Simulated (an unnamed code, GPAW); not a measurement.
# 2H-VOS under Mo2NOS MXene, AA: simulated STM images

What would a tunnelling microscope show on 2H-VOS under Mo2NOS MXene, AA?

Program: GPAW 26.7.0 and the unnamed code. Level of theory: unnamed-code plane waves; layer without images along its normal, relaxation of atoms and in-plane cell, with D3(BJ) dispersion; PAW set soft_1, in the first sound run; inputs show where later runs differ. Results are calculated unless marked as measured.

### Step 1. Set-up

The cell holds 8 atoms: 2 S, 1 V, 2 O, 2 Mo and 1 N. Its edges and angles: a = 2.973 Å, b = 2.973 Å, c = 29.000 Å, α = 90.0°, β = 90.0°, γ = 120.0°. Regions: layer 1: 2H-VOS, 3 atoms (1 S, 1 V and 1 O); layer 2: Mo2NOS MXene, 5 atoms (1 S, 2 Mo, 1 N and 1 O). Vacuum lies along c.

### Step 2. Relaxing the atoms

Forces are removed first; all later runs use this geometry.

input.yaml

```yaml
crystal:
  lattice:
    - [2.972975, 0.0, 0.0]
    - [-1.4864875, 2.5746718748, 0.0]
    - [0.0, 0.0, 29.0001136561]
  atoms:
    - { symbol: S, position: [0.3333333333, 0.6666666667, 0.3103436113] }
    - { symbol: V, position: [0.0, 0.0, 0.3700927875], spin: 1.0 }
    - { symbol: O, position: [0.3333333333, 0.6666666667, 0.4085807605] }
    - { symbol: S, position: [0.3333333333, 0.6666666667, 0.5103044997] }
    - { symbol: Mo, position: [0.6666666667, 0.3333333333, 0.5702972789], spin: 1.0 }
    - { symbol: "N", position: [0.0, 0.0, 0.610478785] }
    - { symbol: Mo, position: [0.3333333333, 0.6666666667, 0.6506602912], spin: 1.0 }
    - { symbol: O, position: [0.6666666667, 0.3333333333, 0.6896563887] }
  periodic: [true, true, false]
magnetization:
  spin_polarized: true
kpoints:
  mp_grid: { grid: [12, 12, 1] }
hamiltonian:
  xc: pbe
  dispersion: d3bj
  pseudopotentials: { kind: paw, paw: { folder: soft_1 } }
scf:
  occupations: { method: fermi_dirac, width: 0.05 }
relax:
  f_tol: 0.01
  max_steps: 90
  cell: {}
```

Run with:

```sh
$ dft run input.yaml --threads 4 --pin off --max-ram 8192MiB --backend cpu --events-out ev --progress --plain --runs-dir out
```

Numbers of over 12 decimals in the logs are rounded to 6 here.

The program printed:

```text
Warning: crystal.periodic: the lattice vector that does not repeat stood 0.000° off the slab's normal, 29.000 Å along it as the deck builds it. The run solves the slab on a vector along the normal, 45.800 Å long, with every atom where it was (on the deck's vector they left 18.00 Å outside them, and the widest stretch free of ions among them is 2.95 Å). A fractional position that the run reports is one of the run's ce [...]
crystal.periodic: the lattice vector that does not repeat stood 0.000° off the slab's normal, 29.000 Å along it as the deck builds it. The run solves the slab on a vector along the normal, 45.800 Å long, with every atom where it was (on the deck's vector they left 18.00 Å outside them, and the widest stretch free of ions among them is 2.95 Å). A fractional position that the run reports is one of the run's cell, which [...]
Engine: dft, aarch64-unknown-linux-gnu
Pseudopotentials: kind: paw
Pseudopotential: S, paw, valence charge 6, recommended cutoff 420 eV (normal), soft_1/S.paw
Pseudopotential: V, paw, valence charge 13, recommended cutoff 420 eV (normal), soft_1/V.paw
Pseudopotential: O, paw, valence charge 6, recommended cutoff 420 eV (normal), soft_1/O.paw
Pseudopotential: Mo, paw, valence charge 14, recommended cutoff 420 eV (normal), soft_1/Mo.paw
Pseudopotential: N, paw, valence charge 5, recommended cutoff 420 eV (normal), soft_1/N.paw
Functional definition: PBE
  parameter kappa = 0.804
  parameter beta = 0.066725
  exchange = pbe_x(kappa = kappa, mu = beta*pi^2/3)
  correlation = pbe_c(beta = beta)
Crystal: 8 atoms, lattice volume = 350.575 Å³
Basis set: ecut = 420 eV, 6693 PW (Γ), exchange–correlation on 40×40×640 points (8 copies of the dense FFT grid, shifted against one another)
Bands: 45, of which v1, the nominal top of the filled ones, is band 35 counted from 1 (34 counted from 0)
Symmetry: 6 space group operations
Space group: P3m1 (ITA 156), of the structure as read, at distance tolerance 7.1e-5 Å
Magnetic group: BNS 156.49 (UNI 1279), of the structure as read, at distance tolerance 7.1e-5 Å
k-points: 19 of 144 (time reversal used)
Non-local potential: S, projectors of the file, l = 0: 2, l = 1: 2, l = 2: 1
Non-local potential: V, projectors of the file, l = 0: 3, l = 1: 2, l = 2: 3, l = 3: 1
Non-local potential: O, projectors of the file, l = 0: 2, l = 1: 2, l = 2: 1
Non-local potential: Mo, projectors of the file, l = 0: 3, l = 1: 2, l = 2: 2, l = 3: 1
Non-local potential: N, projectors of the file, l = 0: 2, l = 1: 2, l = 2: 1
PAW form: soft (Blöchl's): semilocal exchange-correlation on the pseudo side does not see the compensation charge
PAW one-centre angular grid: S, 110 points (default); XC on 64 Gauss nodes
PAW one-centre angular grid: V, 590 points (default); XC on 64 Gauss nodes
PAW one-centre angular grid: O, 110 points (default); XC on 64 Gauss nodes
PAW one-centre angular grid: Mo, 590 points (default); XC on 64 Gauss nodes
PAW one-centre angular grid: N, 110 points (default); XC on 64 Gauss nodes
Starting moments: Σ|m| = 3 μB on 3 of 8 sites
Initial wavefunctions: pseudopotential atomic-orbital guess
Functional: x = pbe(κ = 0.804, μ = 0.219515), c = pbe(β = 0.066725)
SCF iter   1: F=—  HF=-16159.428808 eV  |F-HF|=—  |Δ(HF+E_count)|=         —  Δρ=4.72e-2 (↑4.72e-2 ↓4.05e-2)  dr2=3.85e1  dr2_m=2.14e-1  M=1.532 μB ∫|m|=1.942 μB  β_m=0.30  ethr=3.10e-3  ⟨swp⟩=16.7  Hψ=13326  notcnv=0
Mixer restart at iter 1: flushing history
preconditioner: auto → LDOS  [metal: Δε(μ)=0.021 eV  Ē_g=9.901 eV  σ=0.050 eV  W_gap=0.10  n_scr=30 (ndim 8)  ℏωp=13.5 eV  f_vac=0.686  D(μ)=4.08/eV (n_scr^D=20)]
spin=Collinear: LDOS preconditioning applied to the charge; magnetization (m = ρ↑ − ρ↓) channel mixes plain (no charge-response kernel on spin).
SCF iter   2: F=—  HF=-16154.047173 eV  |F-HF|=—  |Δ(HF+E_count)|=    5.38e0  Δρ=2.70e-2 (↑2.70e-2 ↓2.32e-2)  dr2=1.34e1  dr2_m=7.97e-2  M=1.602 μB ∫|m|=1.947 μB  β_m=0.49  ethr=3.10e-3  ⟨swp⟩=4.9  Hψ=4987  notcnv=0  defer=43
SCF iter   3: F=—  HF=-16151.866538 eV  |F-HF|=—  |Δ(HF+E_count)|=    2.18e0  Δρ=6.60e-3 (↑5.56e-3 ↓6.60e-3)  dr2=1.06e0  dr2_m=1.33e-2  M=1.586 μB ∫|m|=1.828 μB  β_m=0.56  ethr=3.10e-3  ⟨swp⟩=4.3  Hψ=4720  notcnv=0  defer=52
SCF iter   4: F=—  HF=-16151.884265 eV  |F-HF|=—  |Δ(HF+E_count)|=   1.77e-2  Δρ=2.78e-3 (↑2.72e-3 ↓2.78e-3)  dr2=1.34e-1  dr2_m=7.65e-3  M=1.488 μB ∫|m|=1.729 μB  β_m=0.75  ethr=1.52e-3  ⟨swp⟩=2.9  Hψ=2693  notcnv=0  defer=42
SCF iter   5: F=—  HF=-16151.942933 eV  |F-HF|=—  |Δ(HF+E_count)|=         —  Δρ=2.69e-3 (↑2.69e-3 ↓2.37e-3)  dr2=1.12e-2  dr2_m=1.86e-2  M=1.137 μB ∫|m|=1.333 μB  β_m=0.75  ethr=1.91e-4  ⟨swp⟩=3.1  Hψ=4164  notcnv=0  defer=42
SCF iter   6: F=—  HF=-16151.942534 eV  |F-HF|=—  |Δ(HF+E_count)|=   3.99e-4  Δρ=1.49e-3 (↑1.40e-3 ↓1.49e-3)  dr2=2.30e-3  dr2_m=6.57e-3  M=1.031 μB ∫|m|=1.207 μB  β_m=0.88  ethr=1.60e-5  ⟨swp⟩=3.2  Hψ=4088  notcnv=0  defer=41
SCF iter   7: F=—  HF=-16151.943670 eV  |F-HF|=—  |Δ(HF+E_count)|=   1.14e-3  Δρ=8.50e-4 (↑8.50e-4 ↓8.14e-4)  dr2=9.87e-3  dr2_m=1.95e-3  M=0.936 μB ∫|m|=1.100 μB  β_m=0.94  ethr=3.29e-6  ⟨swp⟩=3.6  Hψ=4112  notcnv=0  defer=42
SCF iter   8: F=—  HF=-16151.943773 eV  |F-HF|=—  |Δ(HF+E_count)|=   1.03e-4  Δρ=4.01e-4 (↑4.01e-4 ↓3.10e-4)  dr2=2.75e-3  dr2_m=2.95e-4  M=0.824 μB ∫|m|=0.976 μB  β_m=0.89  ethr=3.29e-6  ⟨swp⟩=3.1  Hψ=3622  notcnv=0  defer=42
SCF iter   9: F=—  HF=-16151.943806 eV  |F-HF|=—  |Δ(HF+E_count)|=   3.33e-5  Δρ=1.80e-4 (↑1.80e-4 ↓1.64e-4)  dr2=2.34e-4  dr2_m=8.17e-5  M=0.792 μB ∫|m|=0.943 μB  β_m=0.91  ethr=3.29e-6  ⟨swp⟩=2.2  Hψ=2981  notcnv=0  defer=42
SCF iter  10: F=—  HF=-16151.943848 eV  |F-HF|=—  |Δ(HF+E_count)|=   4.16e-5  Δρ=5.82e-5 (↑5.82e-5 ↓5.79e-5)  dr2=1.60e-4  dr2_m=6.59e-6  M=0.762 μB ∫|m|=0.926 μB  β_m=0.85  ethr=3.35e-7  ⟨swp⟩=3.5  Hψ=4038  notcnv=0  defer=42
SCF iter  11: F=—  HF=-16151.943849 eV  |F-HF|=—  |Δ(HF+E_count)|=   1.21e-6  Δρ=2.87e-5 (↑2.87e-5 ↓2.12e-5)  dr2=1.07e-5  dr2_m=7.07e-7  M=0.753 μB ∫|m|=0.933 μB  β_m=0.77  ethr=2.28e-7  ⟨swp⟩=2.6  Hψ=2543  notcnv=0  defer=42
SCF iter  12: F=—  HF=-16151.943845 eV  |F-HF|=—  |Δ(HF+E_count)|=   4.37e-6  Δρ=9.37e-6 (↑9.37e-6 ↓9.31e-6)  dr2=1.22e-6  dr2_m=1.94e-7  M=0.750 μB ∫|m|=0.935 μB  β_m=0.88  ethr=1.53e-8  ⟨swp⟩=3.4  Hψ=3861  notcnv=0  defer=42
SCF iter  13: F=—  HF=-16151.943845 eV  |F-HF|=—  |Δ(HF+E_count)|=   3.47e-7  Δρ=4.55e-6 (↑3.45e-6 ↓4.55e-6)  dr2=7.91e-7  dr2_m=3.07e-8  M=0.749 μB ∫|m|=0.936 μB  β_m=0.82  ethr=1.75e-9  ⟨swp⟩=3.5  Hψ=4022  notcnv=0  defer=42
[...]
relax step  11: F+E_penalty+E_count = -16152.79033665 eV  Δ(F+E_penalty+E_count) = -6.579e-5 eV  max|allowed force component| = 2.578e-3 eV/Å  Δτ_max = 0.0006 Å  P = +0.022 N/m  Ω = 342.083 Å³  energy of the carried Pulay correction = +6.127e-5 eV  fix = [c, alpha, beta]  reactions: c +0.000 N/m  (10 SCF iters, dr2 threshold 2.79e-9 eV, accepted)
iter 1 solved again at ethr=4.38e-7 eV; its pass at ethr=3.10e-3 eV (dr2=3.06e-4 eV) is discarded
SCF iter   1: F=—  HF=-16152.790172 eV  |F-HF|=—  |Δ(HF+E_count)|=         —  Δρ=1.43e-6 (↑1.43e-6 ↓1.15e-6)  dr2=3.29e-8  dr2_m=1.38e-10  M=0.653 μB ∫|m|=0.740 μB  β_m=0.65  ethr=4.38e-7  ⟨swp⟩=6.8  Hψ=22683  notcnv=0
eigensolver tolerance schedule: the retry pair's looser diagonalisation over-reported the residual by 9304.93 of it (diagonalisation noise at an unbounded share of the residual, at the tolerance the schedule requests for it); recorded, not acted on — ethr = c·dr2/N_el stays at c = 1.0e-1
preconditioner: auto → LDOS  [metal: Δε(μ)=0.021 eV  Ē_g=8.652 eV  σ=0.050 eV  W_gap=0.10  n_scr=26 (ndim 8)  ℏωp=13.6 eV  f_vac=0.686  D(μ)=6.24/eV (n_scr^D=26)]
spin=Collinear: LDOS preconditioning applied to the charge; magnetization (m = ρ↑ − ρ↓) channel mixes plain (no charge-response kernel on spin).
SCF iter   2: F=—  HF=-16152.790300 eV  |F-HF|=—  |Δ(HF+E_count)|=   1.28e-4  Δρ=1.39e-6 (↑1.39e-6 ↓1.20e-6)  dr2=5.24e-8  dr2_m=5.76e-11  M=0.653 μB ∫|m|=0.740 μB  β_m=0.30  ethr=4.70e-11  ⟨swp⟩=6.9  Hψ=8159  notcnv=0
SCF iter   3: F=—  HF=-16152.790300 eV  |F-HF|=—  |Δ(HF+E_count)|=   2.86e-9  Δρ=7.17e-7 (↑7.17e-7 ↓6.58e-7)  dr2=1.43e-8  dr2_m=1.04e-11  M=0.653 μB ∫|m|=0.740 μB  β_m=0.38  ethr=4.70e-11  ⟨swp⟩=2.9  Hψ=2793  notcnv=0
SCF iter   4: F=—  HF=-16152.790300 eV  |F-HF|=—  |Δ(HF+E_count)|=  6.82e-10  Δρ=5.24e-7 (↑5.24e-7 ↓4.39e-7)  dr2=6.54e-9  dr2_m=1.03e-11  M=0.653 μB ∫|m|=0.740 μB  β_m=0.35  ethr=2.04e-11  ⟨swp⟩=2.3  Hψ=2381  notcnv=0
SCF iter   5: F=—  HF=-16152.790300 eV  |F-HF|=—  |Δ(HF+E_count)|=  1.42e-10  Δρ=2.03e-7 (↑2.03e-7 ↓1.80e-7)  dr2=8.30e-10  dr2_m=1.71e-12  M=0.653 μB ∫|m|=0.740 μB  β_m=0.34  ethr=9.35e-12  ⟨swp⟩=3.1  Hψ=3348  notcnv=0
SCF iter   6: F=—  HF=-16152.790300 eV  |F-HF|=—  |Δ(HF+E_count)|=  1.26e-10  Δρ=1.51e-7 (↑1.51e-7 ↓1.20e-7)  dr2=4.99e-10  dr2_m=1.54e-12  M=0.653 μB ∫|m|=0.740 μB  β_m=0.30  ethr=1.19e-12  ⟨swp⟩=2.8  Hψ=3064  notcnv=0
SCF iter   7: F=—  HF=-16152.790300 eV  |F-HF|=—  |Δ(HF+E_count)|=  2.18e-11  Δρ=9.45e-8 (↑9.45e-8 ↓6.96e-8)  dr2=1.48e-10  dr2_m=1.27e-12  M=0.653 μB ∫|m|=0.740 μB  β_m=0.34  ethr=1.00e-12  ⟨swp⟩=1.4  Hψ=1980  notcnv=0
SCF iter   8: F=—  HF=-16152.790300 eV  |F-HF|=—  |Δ(HF+E_count)|=  2.00e-11  Δρ=5.90e-8 (↑5.90e-8 ↓3.74e-8)  dr2=4.87e-11  dr2_m=5.94e-13  M=0.653 μB ∫|m|=0.740 μB  β_m=0.54  ethr=1.00e-12  ⟨swp⟩=1.5  Hψ=2071  notcnv=0
SCF iter   9: F=—  HF=-16152.790300 eV  |F-HF|=—  |Δ(HF+E_count)|=  1.64e-10  Δρ=2.67e-8 (↑2.67e-8 ↓1.76e-8)  dr2=1.34e-11  dr2_m=4.26e-13  M=0.653 μB ∫|m|=0.740 μB  β_m=0.48  ethr=1.00e-12  ⟨swp⟩=2.4  Hψ=2419  notcnv=0
SCF iter  10: F=—  HF=-16152.790300 eV  |F-HF|=—  |Δ(HF+E_count)|=  1.71e-10  Δρ=1.24e-8 (↑1.24e-8 ↓7.75e-9)  dr2=3.13e-12  dr2_m=6.77e-14  M=0.653 μB ∫|m|=0.740 μB  β_m=0.74  ethr=1.00e-12  ⟨swp⟩=1.4  Hψ=1967  notcnv=0
SCF iter  11: F=—  HF=-16152.790300 eV  |F-HF|=—  |Δ(HF+E_count)|=  5.09e-11  Δρ=2.26e-8 (↑8.99e-9 ↓2.26e-8)  dr2=6.10e-11  dr2_m=2.25e-13  M=0.653 μB ∫|m|=0.740 μB  β_m=0.76  ethr=1.00e-12  ⟨swp⟩=1.5  Hψ=1965  notcnv=0
SCF iter  12: F=-16152.790300 eV  HF=-16152.790300 eV  |F-HF|=5.86e-10  |Δ(HF+E_count)|=  1.13e-10  Δρ=9.91e-9 (↑4.88e-9 ↓9.91e-9)  dr2=1.28e-11  dr2_m=6.18e-14  M=0.653 μB ∫|m|=0.740 μB  ethr=1.00e-12  ⟨swp⟩=8.4  Hψ=10901  notcnv=0
SCF 12 converged in 12 iterations: F = -16152.790300 eV  dr2 = 1.28e-11
relax step  12: F+E_penalty+E_count = -16152.79030004 eV  Δ(F+E_penalty+E_count) = +3.661e-5 eV  max|allowed force component| = 2.579e-3 eV/Å  Δτ_max = 0.0000 Å  P = +0.021 N/m  Ω = 342.083 Å³  fix = [c, alpha, beta]  reactions: c +0.000 N/m  stress off target by 2.15e-2 N/m on what of the cell is left free  SCF on the basis re-selected at this cell (its energy is not comparable with the rows above)  (12 SCF iters)
basis re-selected at this cell: Δ(F+E_penalty+E_count) = +3.661e-5 eV, ΔP = -0.001 N/m vs the last step (what re-selecting the basis moved, of the pressure what is left beyond the Pulay correction that the steps carried, after the strain that the cell walked since its last selection, with what the two solves' SCF thresholds leave and, on support functions, any second-order correction that the steps lacked; it is no m [...]
SCF converged after 12 iterations
Magnetization: 0.6528 μB (35.3264 up, 34.6736 down)
Absolute magnetization: 0.7398 μB (∫|ρ↑−ρ↓|, with the PAW one-centre terms)
Spin contamination: 0.0827 ħ² per cell (⟨S²⟩ above its minimum at these occupations)
Per-site moments (μB) at R_I (Å): [(-0.031223, 0.966363), (0.434919, 0.809489), (0.047454, 0.809489), (-0.000136124, 0.977455), (8.66311626011184e-5, 0.921283), (4.4011805226972065e-5, 0.885312), (0.000848267, 0.847175), (9.62032313086746e-5, 0.847175)]
Free energy (F): -16152.790300 eV
Harris-Foulkes:  -16152.790300 eV  (|F-HF|=5.86e-10)
Internal energy: -16152.741776 eV  (E = F + TS)
E sigma→0 (E₀):  -16152.766038 eV
Entropy (-TS):   -0.048524 eV (-6.066 meV/atom)
Fermi energy:    -5.955553 eV
--- Per-component energies (eV) ---
  E_band       = -1765.362617
  E_kinetic    = 1819.389875
  E_local      = -425400.923462  (includes V_loc(G=0)·N_el)
  E_nonlocal   = 585.205932
  E_hartree    = 211447.408922
  E_xc         = -848.660592
  E_vxc        = -1009.576832  (∫ρ·V_xc dr)
  E_paw        = -9217.244994  (= ΣΔE_a)
  E_vpaw       = -654.279379  (= ΣTr[D̂ρ^β])
  E_aug_tail   = 0.003708  (compensation charges beyond the density's cutoff)
  E_ewald      = 205464.610763
  E_disp       = -2.531928  (pairwise vdW)
  E_smearing   = -0.048524  (= −TS)
  E_closure    = -0.000000  (closes the sum)
  Σ components = -16152.790300   (vs F -16152.790300, Δ=0.00e0)
--- Forces (eV/Å), atoms counted from 1 ---
  atom   1  S      0.00000000    -0.00000000     0.00057970
  atom   2  V      0.00000000    -0.00000000    -0.00034206
  atom   3  O      0.00000000    -0.00000000    -0.00017726
  atom   4  S     -0.00000000    -0.00000000     0.00018541
  atom   5  Mo     0.00000000     0.00000000    -0.00234729
  atom   6  N      0.00000000    -0.00000000    -0.00097816
  atom   7  Mo     0.00000000    -0.00000000     0.00257939
  atom   8  O      0.00000000     0.00000000     0.00049985
  max |Σ_I F_I| component: 4.16e-7 eV/Å
--- 2D stress c σ (N/m, compression-positive) ---
        0.021488       0.000000       0.000000
        0.000000       0.021488       0.000000
        0.000000       0.000000       0.000000
  P = ½ c Tr σ = 0.0215 N/m
--- Relaxed structure (10 steps of the walk, 10 accepted, 2 SCFs on fresh bases) ---
  F+E_penalty+E_count = -16152.79030004 eV   max|allowed force component| = 2.579e-3 eV/Å   (the final SCF, on the basis selected at the relaxed cell)
  cell:  # Å, volume = 342.0825 Å³
    - [2.936746, 0, 0]
    - [-1.468373, 2.543296, 0]
    - [0, 0, 45.800227]
  atoms:
    - { symbol: S, position: [0.333333, 0.666667, 0.196628] }
    - { symbol: V, position: [-1.8503717076008798e-17, -2.3129646347434338e-17, 0.231925] }
    - { symbol: O, position: [0.333333, 0.666667, 0.253497] }
    - { symbol: S, position: [0.333333, 0.666667, 0.320878] }
    - { symbol: Mo, position: [0.666667, 0.333333, 0.357020] }
    - { symbol: N, position: [-1.8503717076006317e-17, -2.3129646347429352e-17, 0.388761] }
    - { symbol: Mo, position: [0.333333, 0.666667, 0.417490] }
    - { symbol: O, position: [0.666667, 0.333333, 0.442794] }
```

It took 7.9 min on 4 threads of Arm Neoverse N1, shared host; peak memory 1 GiB; 31 min of CPU time.

The steps of the relaxation:

```tsv
step	energy less that of the first step (eV)	largest force component (eV/Å)	volume (Å³)
1	0.0000	3.0763	350.57
2	-0.5219	1.1378	366.88
3	-0.7375	0.9709	354.31
4	-0.8032	0.9024	335.82
5	-0.8473	0.1352	343.52
6	-0.8497	0.0225	342.38
7	-0.8499	0.0101	342.21
8	-0.8499	0.0106	342.19
9	-0.8499	0.0004	342.21
10*	-0.8464	0.0005	342.21
11	-0.8465	0.0026	342.08
12*	-0.8465	0.0026	342.08
```

Relaxation steps marked * repeat the geometry before them on a plane-wave basis chosen anew for their cell, so energy and pressure can jump there.

The run keeps the 6 symmetry operations that it works with, so distortions that break them were not tested.

```tsv
cell as run	before	after	change
a (Å)	2.973	2.937	-1.2 %
b (Å)	2.973	2.937	-1.2 %
```

The atoms that moved most (Å, along periodic axes as changes of fractional coordinates times the final cell, across vacuum about the mean position):

```tsv
atom	dx	dy	dz	length
O8	0.000	0.000	0.280	0.280
Mo7	0.000	0.000	0.252	0.252
O3	0.000	0.000	-0.239	0.239
Mo5	0.000	0.000	-0.187	0.187
V2	0.000	0.000	-0.111	0.111
S4	0.000	0.000	-0.103	0.103
N6	0.000	0.000	0.101	0.101
S1	0.000	0.000	0.006	0.006
```

Numbers from this step:

```yaml
free_energy: -16152.7903 eV
smearing_term_ts: 0.04852 eV
magnetization: 0.6528 μB
absolute_magnetization: 0.7398 μB
site_moments: -0.03122, 0.4349, 0.04745, -1.36e-4, 8.66e-5, 4.40e-5, 8.48e-4, 9.62e-5 μB
symmetry_operations: 6
```

Site moment by atom:

```tsv
atom	site moment (μB)
S1	-0.031
V2	0.435
O3	0.047
S4	0.000
Mo5	0.000
N6	0.000
Mo7	0.001
O8	0.000
```

The relaxation lowered the energy of the cell by 0.846 eV.

(Part 1 of 3 ends here.)

[Logs are printed without paths, hosts, clocks, repeated set-up lines and the standing remarks that a program may print on its own settings, such as how far it seeks lower states.]

[Hosts, paths, dates, database ids (printed as entryN), source tags and the programs' standing remarks are cut or masked in the printed files.]
